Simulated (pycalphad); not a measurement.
All values are pycalphad results on the COST 507 light-alloy database (1999) (1 atm), not direct measurements. The data set is of 1999 and partly superseded. Amounts are mole fractions of atoms.

Give the equilibrium state of Al-87.68Zn (wt.%) at 550 K.

hcp (Zn), fraction 0.718, with 99.34 Zn wt.%; fcc, fraction 0.282, with 28.4 Zn wt.%.

Give the equilibrium state of Al-87.68Zn (wt.%) at 700 K.

liquid, fraction 0.853, with 90.0 Zn wt.%; fcc, fraction 0.147, with 70.9 Zn wt.%.
